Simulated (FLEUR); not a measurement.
Input and output of a self-consistent single point for a sheet of PtS2 (3 atoms in the cell) (FLEUR).

Method: LDA (Perdew-Zunger), all-electron FLAPW (FLEUR, film geometry), scalar-relativistic valence run with FLEUR.

```
PtS2
1.0
    3.43474     0.00000     0.00000
   -1.71737     2.97457     0.00000
    0.00000     0.00000    16.79262
Pt S
1 2
Direct
  0.98364   0.99940   0.49985
  0.33761   0.65825   0.58182
  0.67876   0.34236   0.41833
```

Reference input (self-consistent single point, DFT, PBE, all-electron FLAPW (FLEUR, film geometry), scalar-relativistic valence): Kmax = 4.1 1/bohr; GmaxXC = 16.4 1/bohr; xcFunctional = pbe; jspins = 1; l_soc = F; mode = gauss; fermiSmearingEnergy = 0.00999582 Htr; mesh (inpgen div1-3) = 8 8 1; inpgen gamma flag = true; Gmax = 16.4 1/bohr; numbands = 0; maxIterBroyd = 99. This run's input differs from it in these lines:

```diff
@@ -15,2 +15,3 @@
 &comp jspins=1 /
+&exco xctyp='pz' /
 &kpt div1=8 div2=8 div3=1 gamma=t /
@@ -27,3 +28,3 @@
       <coreElectrons ctail="T" frcor="F" kcrel="0" coretail_lmax="0"/>
-      <xcFunctional name="pbe" relativisticCorrections="F"/>
+      <xcFunctional name="pz" relativisticCorrections="F"/>
       <magnetism jspins="1"/>
```

Log, with long lists cut:

```
 Iteration:     1   Distance:      18.66759985 me/bohr^3
 Iteration:     2   Distance:      16.47485852 me/bohr^3
 Iteration:     3   Distance:       6.75186245 me/bohr^3
 Iteration:     4   Distance:       3.92389125 me/bohr^3
 Iteration:     5   Distance:       1.75055119 me/bohr^3
   [... 18 lines left out ...]
 Iteration:    24   Distance:       0.00001586 me/bohr^3
 Iteration:    25   Distance:       0.00001588 me/bohr^3
 Iteration:    26   Distance:       0.00001155 me/bohr^3
 Iteration:    27   Distance:       0.00000832 me/bohr^3
 Reset of history
 Run finished successfully
 Stop message:
   Structural relaxation: new displacements generated

[file out, last iteration]
             iter=     28
[...]
          vacuum :                            -0.0017729971
 9990nmzxy=  100
 9992nmzdiff=  153
 9992nmzdiff=  153
          vacuum :                            -0.0275794082
          total density-effective poten   -3.3721551497E+04
          vacuum :                            -0.0198553384
          total charge density-energy d   -3.9571111524E+02
 Updated energy parameters for spin:           1
[...]
 fermi energy and band-weighting factors:

[...]
FERMIE:
          first approx. to ef    (T=0)  :  -0.227583 htr   (energy of the highest occ. eigenvalue)
          number of occ. states  (T=0)  :        476
          first approx. to seigv (T=0)  : -22.056840 htr
   [... lines left out ...]
          total moment                 =     0.00000
 Direct bandgap for spin            1 :    6.0066532878992496E-002  Htr
 ---->    free energy=                    -19232.4954674668 htr
   [... lines left out ...]
 TOTAL FORCE FOR ATOM TYPE=  1  X= -0.104   Y= -0.003   Z= -0.007
                       FX_TOT= 0.025176 FY_TOT= 0.000996 FZ_TOT= 0.001077
 TOTAL FORCE FOR ATOM TYPE=  2  X=  3.300   Y= -1.921   Z=  2.594
                       FX_TOT=-0.012778 FY_TOT= 0.002794 FZ_TOT=-0.027224
 TOTAL FORCE FOR ATOM TYPE=  3  X= -3.196   Y=  1.924   Z= -2.594
                       FX_TOT=-0.012421 FY_TOT=-0.003791 FZ_TOT= 0.026147
```

The run converged in 27 iterations. FLEUR gives forces in its relaxation mode, with a further iteration, so its stop message speaks of a relaxation. Against the reference run the largest force goes from 1.347 to 1.553 eV/Å and the gap on the mesh goes from 1.352 to 1.262 eV.

The starting cell was generated: these elements placed on a structure prototype, without a prior relaxation; it need not be a known phase or ordering of this composition. Its atoms were displaced at random. Spin-orbit coupling is off. Values depend on the basis (sphere radii, cutoffs, local orbitals), which need not be converged. Forces in this geometry exceed 1 eV/Å.

Cost on one core of a shared machine: roughly 5 min.
